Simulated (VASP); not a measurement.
# A VASP study of Ti3Sn (LDA): structure first, properties next, part 4 of 5

What structure does Ti3Sn take at this level, and what are its properties? The start is a computed cell from the Materials Project.

VASP 6.6.1; LDA; plane waves and PAW (Ti_sv, Sn_d).

So far. Step 3 (Second relaxation): It ends with a largest force of 0.010 eV/Å and a pressure of 0.03 GPa. The volume moved by only 0.07 %, so the volume is settled. Step 4 (Single point with fields (LDA)): In this run the pressure is 0.01 GPa, small enough to go on; single stress components reach 0.04 GPa. The relaxed cell has a, b, c = 5.617, 10.278, 4.638 Å (conventional setting).

### 5. Band structure (LDA)

Levels along the symmetry lines show where the bands peak and cross; KPOINTS_OPT computes them in the converged potential.

File INCAR:

```
SYSTEM = Ti3Sn
PREC = Accurate
ENCUT = 400
EDIFF = 1E-06
NELM = 100
ISMEAR = 1
SIGMA = 0.2
LREAL = .FALSE.
ALGO = Normal
GGA = CA
NBANDS = 74
LASPH = .TRUE.
LORBIT = 11
LWAVE = .FALSE.
LCHARG = .FALSE.
KPAR = 4
```

File POSCAR:

```
Ti3Sn
1.0
    2.8082767852     -5.1390857707      0.0000000000
    2.8082767852      5.1390857707      0.0000000000
    0.0000000000      0.0000000000      4.6382701883
Ti Sn
6 2
Direct
    0.1777380359      0.8222619641      0.7500000000
    0.8222619641      0.1777380359      0.2500000000
    0.1675747666      0.3129631772      0.7500000000
    0.3129631772      0.1675747666      0.2500000000
    0.8324252334      0.6870368228      0.2500000000
    0.6870368228      0.8324252334      0.7500000000
    0.6674000079      0.3325999921      0.7500000000
    0.3325999921      0.6674000079      0.2500000000
```

File KPOINTS:

```
Automatic mesh
0
Gamma
5 5 5
0 0 0
```

File KPOINTS_OPT:

```
Line mode
12
Line-mode
Reciprocal
  0.00000000   0.00000000   0.00000000 GAMMA
  0.32465314   0.32465314   0.00000000 X

  0.32465314   0.32465314   0.00000000 X
  0.00000000   0.50000000   0.00000000 S

  0.00000000   0.50000000   0.00000000 S
  0.00000000   0.50000000   0.50000000 R

  0.00000000   0.50000000   0.50000000 R
  0.32465314   0.32465314   0.50000000 A

  0.32465314   0.32465314   0.50000000 A
  0.00000000   0.00000000   0.50000000 Z

  0.00000000   0.00000000   0.50000000 Z
  0.00000000   0.00000000   0.00000000 GAMMA

  0.00000000   0.00000000   0.00000000 GAMMA
 -0.50000000   0.50000000   0.00000000 Y

 -0.50000000   0.50000000   0.00000000 Y
 -0.32465314   0.67534686   0.00000000 X1

 -0.32465314   0.67534686   0.00000000 X1
 -0.32465314   0.67534686   0.50000000 A1

 -0.32465314   0.67534686   0.50000000 A1
 -0.50000000   0.50000000   0.50000000 T

 -0.50000000   0.50000000   0.50000000 T
 -0.50000000   0.50000000   0.00000000 Y

  0.00000000   0.00000000   0.50000000 Z
 -0.50000000   0.50000000   0.50000000 T
```

The projector-augmented-wave data sets are Ti_sv and Sn_d (LDA family, release 64).

Command:

```
$ mpirun -np 4 vasp_std
```

Output:

```text
[... set-up lines as in an earlier step ...]
 entering main loop
       N       E                     dE             d eps       ncg     rms          rms(c)
DAV:   1     0.126963761073E+04    0.12696E+04   -0.39321E+04  4084   0.167E+03
DAV:   2     0.139507542738E+03   -0.11301E+04   -0.10912E+04  3996   0.519E+02
DAV:   3    -0.411735807887E+02   -0.18068E+03   -0.17150E+03  4594   0.188E+02
DAV:   4    -0.681700564571E+02   -0.26996E+02   -0.26358E+02  5936   0.621E+01
DAV:   5    -0.698366527493E+02   -0.16666E+01   -0.16604E+01  5846   0.143E+01    0.225E+01
DAV:   6    -0.632934722599E+02    0.65432E+01   -0.24423E+01  5102   0.261E+01    0.542E+00
DAV:   7    -0.634264228511E+02   -0.13295E+00   -0.32208E+00  5270   0.118E+01    0.562E+00
DAV:   8    -0.631880234030E+02    0.23840E+00   -0.75260E-01  5362   0.586E+00    0.346E+00
DAV:   9    -0.631664101394E+02    0.21613E-01   -0.24542E-01  5080   0.328E+00    0.860E-01
DAV:  10    -0.631699894143E+02   -0.35793E-02   -0.42227E-02  5556   0.142E+00    0.363E-01
DAV:  11    -0.631709817952E+02   -0.99238E-03   -0.86808E-03  5112   0.607E-01    0.602E-02
DAV:  12    -0.631710576455E+02   -0.75850E-04   -0.88145E-04  6116   0.180E-01    0.355E-02
DAV:  13    -0.631710455129E+02    0.12133E-04   -0.89689E-05  5544   0.614E-02    0.180E-02
DAV:  14    -0.631710462251E+02   -0.71223E-06   -0.18478E-05  5136   0.242E-02    0.331E-03
DAV:  15    -0.631710464197E+02   -0.19459E-06   -0.11562E-06  2520   0.732E-03
   1 F= -.63171046E+02 E0= -.63177347E+02  d E =0.189027E-01
 Start KPOINTS_OPT (optional k-point list driver)
k-point batch [1-27\144]
       N       E                     dE             ncg
DAV:   1    -0.224588115109E+03   -0.37853E+05     4092
DAV:   2    -0.307087820815E+05   -0.30484E+05     3998
DAV:   3    -0.356278758304E+05   -0.49191E+04     4534
DAV:   4    -0.363879078264E+05   -0.76003E+03     5984
DAV:   5    -0.364408075705E+05   -0.52900E+02     5802
DAV:   6    -0.364427867658E+05   -0.19792E+01     6218
DAV:   7    -0.364428344091E+05   -0.47643E-01     5988
DAV:   8    -0.364428364138E+05   -0.20047E-02     6238
DAV:   9    -0.364428364749E+05   -0.61107E-04     4774
DAV:  10    -0.364428364773E+05   -0.23975E-05     3854
DAV:  11    -0.364428364776E+05   -0.28867E-06     2822
[...]
k-point batch [136-144\144]
       N       E                     dE             ncg
DAV:   1     0.374442932311E+05   -0.20182E+05     1380
DAV:   2     0.273416675886E+05   -0.10103E+05     1332
DAV:   3     0.256972108720E+05   -0.16445E+04     1554
DAV:   4     0.254371694658E+05   -0.26004E+03     1896
DAV:   5     0.254199484010E+05   -0.17221E+02     1928
DAV:   6     0.254194243637E+05   -0.52404E+00     1936
DAV:   7     0.254194122668E+05   -0.12097E-01     1994
DAV:   8     0.254194118576E+05   -0.40915E-03     1912
DAV:   9     0.254194118435E+05   -0.14123E-04     1570
DAV:  10     0.254194118430E+05   -0.48568E-06     1056
```

Wall time 1.7 min (4 MPI ranks of AMD EPYC 9R45, shared host); peak memory 1.4 GiB.

Parts of OUTCAR (step 5):

```text
   k-points           NKPTS =     27   k-points in BZ     NKDIM =     27   number of bands    NBANDS=     74

   NELECT =     100.0000    total number of electrons

 E-fermi :   9.9375

 k-point     1 :       0.0000    0.0000    0.0000
  band No.  band energies     occupation
    ...
     46       8.6707      2.00000
     47       8.9154      2.00000
     48       8.9175      2.00000
     49       9.3235      2.00013
     50       9.5580      2.02194
     51      10.0665      0.12149
     52      10.2827     -0.03485
     53      10.4022     -0.00492
     54      10.8153     -0.00000
     55      10.9626     -0.00000
    ...

  Total       -0.0030821      0.0104735      0.0403637      0.0000000      0.0000000      0.0000000
  in kB       -0.0368852      0.1253400      0.4830476      0.0000000      0.0000000      0.0000000
  external PRESSURE =       0.1905008 kB  Pullay stress =       0.0000000 kB

 POSITION                                       TOTAL-FORCE (eV/Angst)
 -----------------------------------------------------------------------------------
      2.80828      3.31226      3.47870         0.000000      0.004289      0.000000
      2.80828     -3.31226      1.15957         0.000000     -0.004289     -0.000000
      1.34948      0.74716      3.47870         0.009056      0.002347      0.000000
      1.34948     -0.74716      1.15957         0.009056     -0.002347     -0.000000
      4.26707     -0.74716      1.15957        -0.009056     -0.002347     -0.000000
      4.26707      0.74716      3.47870        -0.009056      0.002347      0.000000
      2.80828     -1.72057      3.47870         0.000000     -0.005584      0.000000
      2.80828      1.72057      1.15957         0.000000      0.005584     -0.000000
 -----------------------------------------------------------------------------------
    total drift:                               -0.000000     -0.000000      0.000000

  FREE ENERGIE OF THE ION-ELECTRON SYSTEM (eV)
  ---------------------------------------------------
  free  energy   TOTEN  =       -63.1710464197 eV

  energy  without entropy=      -63.1899491199  energy(sigma->0) =      -63.17734732

[... 8 parts as in an earlier step ...]

[... 8 further parts left out ...]
```

Spin-orbit coupling is off here; it can split and shift levels that hold much weight on Sn by tenths of an eV or more.

This step gave:

| Quantity | Value |
| --- | --- |
| bands | 74 |
| pressure | 0.01905 GPa |

The electronic bands at the labelled points (eV, zero at the Fermi level; # counts the bands kept in this run):

| point | #13 | #14 | #15 | #16 | #17 | #18 | #19 | #20 |
| --- | --- | --- | --- | --- | --- | --- | --- | --- |
| Γ | -1.02 | -1.02 | -0.61 | -0.38 | 0.13 | 0.35 | 0.46 | 0.88 |
| 0.55 of the way | -0.89 | -0.78 | -0.46 | -0.09 | 0.40 | 0.65 | 0.71 | 0.81 |
| X | -0.69 | -0.27 | -0.12 | 0.15 | 0.18 | 0.27 | 0.67 | 0.77 |
| 0.55 of the way | -0.64 | -0.51 | -0.30 | 0.17 | 0.31 | 0.51 | 0.73 | 0.98 |
| S | -0.72 | -0.54 | -0.35 | 0.17 | 0.32 | 0.68 | 0.70 | 0.97 |
| 0.45 of the way | -0.60 | -0.53 | -0.35 | -0.18 | 0.40 | 0.49 | 0.82 | 0.87 |
| R | -0.49 | -0.49 | -0.14 | -0.14 | 0.04 | 0.04 | 0.49 | 0.49 |
| 0.55 of the way | -0.50 | -0.50 | -0.24 | -0.24 | 0.24 | 0.24 | 0.51 | 0.51 |
| A | -0.52 | -0.52 | -0.29 | -0.29 | 0.37 | 0.37 | 0.58 | 0.58 |
| 0.55 of the way | -0.53 | -0.53 | -0.28 | -0.28 | -0.07 | -0.07 | 0.25 | 0.25 |
| Z | -0.91 | -0.91 | -0.46 | -0.46 | -0.19 | -0.19 | 0.11 | 0.11 |
| 0.55 of the way | -1.12 | -0.82 | -0.56 | -0.17 | 0.01 | 0.45 | 0.61 | 0.73 |
| Γ | -1.02 | -1.02 | -0.61 | -0.38 | 0.13 | 0.35 | 0.46 | 0.88 |
| 0.55 of the way | -0.96 | -0.92 | -0.54 | -0.26 | 0.26 | 0.27 | 0.46 | 1.00 |
| Y | -0.75 | -0.68 | -0.48 | 0.02 | 0.17 | 0.26 | 0.46 | 1.07 |
| 0.45 of the way | -0.74 | -0.52 | -0.35 | 0.10 | 0.18 | 0.20 | 0.54 | 0.89 |
| X1 | -0.69 | -0.27 | -0.12 | 0.15 | 0.18 | 0.27 | 0.67 | 0.77 |
| 0.45 of the way | -0.43 | -0.36 | -0.28 | -0.01 | 0.28 | 0.29 | 0.68 | 0.69 |
| A1 | -0.52 | -0.52 | -0.29 | -0.29 | 0.37 | 0.37 | 0.58 | 0.58 |
| 0.45 of the way | -0.53 | -0.53 | -0.36 | -0.36 | 0.41 | 0.41 | 0.47 | 0.47 |
| T | -0.51 | -0.51 | -0.38 | -0.38 | 0.25 | 0.25 | 0.47 | 0.47 |
| 0.55 of the way | -0.69 | -0.36 | -0.36 | -0.15 | 0.28 | 0.39 | 0.60 | 0.67 |
| Y | -0.75 | -0.68 | -0.48 | 0.02 | 0.17 | 0.26 | 0.46 | 1.07 |
| jump to Z | -0.91 | -0.91 | -0.46 | -0.46 | -0.19 | -0.19 | 0.11 | 0.11 |
| 0.45 of the way | -0.70 | -0.70 | -0.50 | -0.50 | 0.12 | 0.12 | 0.17 | 0.17 |
| T | -0.51 | -0.51 | -0.38 | -0.38 | 0.25 | 0.25 | 0.47 | 0.47 |

Of the projections kept (Ti, Sn), the largest for each band there, as a share of the weight inside these atoms' spheres; weight between the spheres isn't counted:

| point | #13 | #14 | #15 | #16 | #17 | #18 | #19 | #20 |
| --- | --- | --- | --- | --- | --- | --- | --- | --- |
| Γ | Ti 0.89 | Ti 0.94 | Ti 0.90 | Ti 0.94 | Ti 0.90 | Ti 0.98 | Ti 1.00 | Ti 0.91 |
| X | Ti 0.97 | Ti 0.95 | Ti 0.95 | Ti 0.96 | Ti 0.99 | Ti 0.98 | Ti 0.97 | Ti 0.97 |
| S | Ti 0.96 | Ti 0.98 | Ti 0.94 | Ti 0.99 | Ti 0.98 | Ti 0.96 | Ti 0.94 | Ti 0.95 |
| R | Ti 1.00 | Ti 1.00 | Ti 0.97 | Ti 0.97 | Ti 0.96 | Ti 0.96 | Ti 0.98 | Ti 0.98 |
| A | Ti 0.99 | Ti 0.99 | Ti 0.98 | Ti 0.98 | Ti 0.99 | Ti 0.99 | Ti 0.94 | Ti 0.94 |
| Z | Ti 0.78 | Ti 0.78 | Ti 0.96 | Ti 0.96 | Ti 0.94 | Ti 0.94 | Ti 0.91 | Ti 0.91 |

There is no gap at this level.

### 6. Total and projected DOS (LDA)

Here the states are counted by energy and projected on the atoms. The mesh is finer than in the run before.

Changes to INCAR since step 5:

```diff
@@ -5,3 +5,3 @@
 NELM = 100
-ISMEAR = 1
+ISMEAR = -5
 SIGMA = 0.2
@@ -16 +16,2 @@
 KPAR = 4
+NEDOS = 2001
```

POSCAR is that of step 5.

File KPOINTS:

```
Automatic mesh
0
Gamma
7 7 7
0 0 0
```

Command:

```
$ mpirun -np 4 vasp_std
```

Output:

```text
[... set-up lines as in an earlier step ...]
 entering main loop
       N       E                     dE             d eps       ncg     rms          rms(c)
DAV:   1     0.127038944542E+04    0.12704E+04   -0.39127E+04  9656   0.167E+03
DAV:   2     0.140345808959E+03   -0.11300E+04   -0.10916E+04  9472   0.521E+02
DAV:   3    -0.409010108447E+02   -0.18125E+03   -0.17226E+03 10900   0.189E+02
DAV:   4    -0.681512677191E+02   -0.27250E+02   -0.26637E+02 13952   0.621E+01
DAV:   5    -0.698292190901E+02   -0.16780E+01   -0.16729E+01 13920   0.144E+01    0.225E+01
DAV:   6    -0.632887658102E+02    0.65405E+01   -0.24342E+01 11976   0.261E+01    0.541E+00
DAV:   7    -0.634307149529E+02   -0.14195E+00   -0.32457E+00 12424   0.119E+01    0.563E+00
DAV:   8    -0.631858560612E+02    0.24486E+00   -0.75394E-01 12594   0.590E+00    0.346E+00
DAV:   9    -0.631660031522E+02    0.19853E-01   -0.25362E-01 12018   0.332E+00    0.841E-01
DAV:  10    -0.631692119402E+02   -0.32088E-02   -0.42593E-02 13292   0.143E+00    0.369E-01
DAV:  11    -0.631702568485E+02   -0.10449E-02   -0.87736E-03 12102   0.610E-01    0.619E-02
DAV:  12    -0.631703106007E+02   -0.53752E-04   -0.85711E-04 14526   0.176E-01    0.349E-02
DAV:  13    -0.631703017626E+02    0.88381E-05   -0.86609E-05 13076   0.606E-02    0.177E-02
DAV:  14    -0.631703023233E+02   -0.56062E-06   -0.18135E-05 12074   0.247E-02    0.356E-03
DAV:  15    -0.631703035076E+02   -0.11843E-05   -0.12221E-06  6178   0.752E-03    0.175E-03
DAV:  16    -0.631703029632E+02    0.54443E-06   -0.28589E-07  5094   0.427E-03
   1 F= -.63170303E+02 E0= -.63170303E+02  d E =0.000000E+00
 -----------------------------------------------------------------------------
|                                                                             |
|           W    W    AA    RRRRR   N    N  II  N    N   GGGG   !!!           |
|           W    W   A  A   R    R  NN   N  II  NN   N  G    G  !!!           |
|           W    W  A    A  R    R  N N  N  II  N N  N  G       !!!           |
|           W WW W  AAAAAA  RRRRR   N  N N  II  N  N N  G  GGG   !            |
|           WW  WW  A    A  R   R   N   NN  II  N   NN  G    G                |
|           W    W  A    A  R    R  N    N  II  N    N   GGGG   !!!           |
|                                                                             |
|     Tetrahedron method does not include variations of the Fermi             |
|     occupations, so forces and stress will be inaccurate. We suggest        |
|     using a different smearing scheme ISMEAR = 1 or 2 for metals in         |
|     relaxations.                                                            |
|                                                                             |
 -----------------------------------------------------------------------------
```

Wall time 57 s (4 MPI ranks); peak memory 1.5 GiB; 3.8 min of CPU time.

Parts of OUTCAR (step 6):

```text
   k-points           NKPTS =     64   k-points in BZ     NKDIM =     64   number of bands    NBANDS=     74

   NELECT =     100.0000    total number of electrons

 E-fermi :   9.9486

 k-point     1 :       0.0000    0.0000    0.0000
  band No.  band energies     occupation
    ...
     46       8.6717      2.00000
     47       8.9183      2.00000
     48       8.9193      2.00000
     49       9.3244      2.00000
     50       9.5592      2.00000
     51      10.0666      0.00000
     52      10.2863      0.00000
     53      10.4046      0.00000
     54      10.8153      0.00000
     55      10.9638      0.00000
    ...

  Total       -0.0858831      0.1551098      0.0168355      0.0000000     -0.0000000      0.0000000
  in kB       -1.0277946      1.8562561      0.2014765      0.0000000     -0.0000000      0.0000000
  external PRESSURE =       0.3433127 kB  Pullay stress =       0.0000000 kB

 POSITION                                       TOTAL-FORCE (eV/Angst)
 -----------------------------------------------------------------------------------
      2.80828      3.31226      3.47870        -0.000000     -0.057578      0.000000
      2.80828     -3.31226      1.15957        -0.000000      0.057578     -0.000000
      1.34948      0.74716      3.47870         0.009534      0.014275     -0.000000
      1.34948     -0.74716      1.15957         0.009534     -0.014275      0.000000
      4.26707     -0.74716      1.15957        -0.009534     -0.014275      0.000000
      4.26707      0.74716      3.47870        -0.009534      0.014275      0.000000
      2.80828     -1.72057      3.47870        -0.000000     -0.020514     -0.000000
      2.80828      1.72057      1.15957        -0.000000      0.020514      0.000000
 -----------------------------------------------------------------------------------
    total drift:                               -0.000000     -0.000000      0.000000

  FREE ENERGIE OF THE ION-ELECTRON SYSTEM (eV)
  ---------------------------------------------------
  free  energy   TOTEN  =       -63.1703029632 eV

  energy  without entropy=      -63.1703029632  energy(sigma->0) =      -63.17030296

[... 7 parts as in an earlier step ...]

[... 9 further parts left out ...]
```

With tetrahedra the forces and stress of a metal are not exact derivatives of the energy.

Numbers from this step:

```
SCF cycles                                           : 16
irreducible k-points                                 : 64
free energy (TOTEN)                                  : -63.1703 eV
Fermi energy                                         : 9.949 eV
pressure                                             : 0.03433 GPa
DOS at the Fermi level, one point of the energy grid : 6.826 states/eV/cell
```

The density of states has structure finer than the step of the table below, so its rows give means over 0.5 eV, whole bins alone (the curve runs from -12.0 to 1.35 eV). Peaks (eV: height): total -1.79: 12.7, -0.70: 17.4, -0.49: 16.0, 0.33: 13.3; Ti d -0.70: 11.0, -0.49: 10.1, 0.33: 9.43, 1.01: 7.74; Sn p -3.91: 1.03, -2.82: 2.12, -2.27: 1.96, -1.86: 1.00; Ti p -2.82: 0.534, -2.27: 0.451, -1.79: 0.872, -0.49: 0.678; Ti s -4.66: 0.731, -3.98: 0.513, -2.82: 0.449, -1.79: 0.570.

States under -12.0 eV and over 1.4 eV are left out. The density of states by energy, zero at the Fermi level; means over each step; values in states/eV/cell:

| energy (eV) | total | Ti d | Sn p | Ti p | Ti s | Sn s |
| --- | --- | --- | --- | --- | --- | --- |
| -10.5 | 0 | 0 | 0 | 0 | 0 | 0 |
| -10.0 | 0.00120 | 0 | 0 | 8.2e-6 | 1.4e-4 | 5.2e-4 |
| -9.5 | 0.455 | 0.00310 | 0.00188 | 0.00634 | 0.0474 | 0.205 |
| -9.0 | 1.28 | 0.0157 | 0.00874 | 0.0336 | 0.102 | 0.605 |
| -8.5 | 1.75 | 0.0401 | 0.0125 | 0.0624 | 0.0957 | 0.886 |
| -8.0 | 4.04 | 0.215 | 0.0170 | 0.154 | 0.0827 | 2.23 |
| -7.5 | 0.471 | 0.0453 | 7.5e-4 | 0.0115 | 0.00276 | 0.272 |
| -7.0 | 0 | 0 | 0 | 0 | 0 | 0 |
| -6.5 | 0 | 0 | 0 | 0 | 0 | 0 |
| -6.0 | 0 | 0 | 0 | 0 | 0 | 0 |
| -5.5 | 3.0e-4 | 1.4e-5 | 5.5e-5 | 8.7e-6 | 5.8e-5 | 0 |
| -5.0 | 0.639 | 0.0413 | 0.124 | 0.0216 | 0.111 | 0.0109 |
| -4.5 | 3.28 | 0.289 | 0.684 | 0.131 | 0.468 | 0.0600 |
| -4.0 | 3.75 | 0.520 | 0.802 | 0.164 | 0.410 | 0.0813 |
| -3.5 | 2.55 | 0.434 | 0.560 | 0.131 | 0.213 | 0.0434 |
| -3.0 | 4.11 | 0.948 | 0.917 | 0.222 | 0.212 | 0.0406 |
| -2.5 | 5.83 | 1.84 | 1.21 | 0.278 | 0.189 | 0.0111 |
| -2.0 | 8.08 | 3.11 | 1.04 | 0.441 | 0.297 | 0.00794 |
| -1.5 | 4.36 | 1.99 | 0.259 | 0.241 | 0.166 | 0.00277 |
| -1.0 | 6.79 | 4.09 | 0.122 | 0.206 | 0.156 | 0.00348 |
| -0.5 | 13.3 | 8.39 | 0.196 | 0.545 | 0.143 | 0.0163 |
| 0.0 | 7.47 | 5.14 | 0.152 | 0.232 | 0.0435 | 0.00486 |
| 0.5 | 10.2 | 7.26 | 0.217 | 0.304 | 0.0651 | 0.0103 |
| 1.0 | 7.33 | 5.52 | 0.116 | 0.182 | 0.0529 | 0.00787 |

Force by atom:

| atom | x (eV/Å) | y (eV/Å) | z (eV/Å) | size |
| --- | --- | --- | --- | --- |
| Ti1 | 0.0000 | -0.0576 | 0.0000 | 0.0576 |
| Ti2 | 0.0000 | 0.0576 | 0.0000 | 0.0576 |
| Ti3 | 0.0095 | 0.0143 | 0.0000 | 0.0172 |
| Ti4 | 0.0095 | -0.0143 | 0.0000 | 0.0172 |
| Ti5 | -0.0095 | -0.0143 | 0.0000 | 0.0172 |
| Ti6 | -0.0095 | 0.0143 | 0.0000 | 0.0172 |
| Sn7 | 0.0000 | -0.0205 | 0.0000 | 0.0205 |
| Sn8 | 0.0000 | 0.0205 | 0.0000 | 0.0205 |

The finer mesh and the other smearing move the Fermi level by +0.01 eV from the 5×5×5 run, a small shift, which tests the Fermi level alone. Of the states within 0.3 eV of the Fermi level, the largest shares in the PAW spheres are Ti d 68 %. The rest lies in smaller channels or between the spheres.

(Continued in part 5 of 5.)

[Lines on the potential files, build, host, timing and source positions are cut from VASP's logs without a mark.]

[Logs are printed without paths, hosts, clocks, repeated set-up lines and the standing remarks that a program may print on its own settings, such as how far it seeks lower states.]

[Hosts, paths, dates, database ids (printed as entryN), source tags and the programs' standing remarks are cut or masked in the printed files.]

[A measured line is paired with the nearest computed mode of its activity, which favours agreement.]

[In band tables of VASP the shares of atoms and orbitals are scaled to a sum of 1 inside the atoms' spheres.]
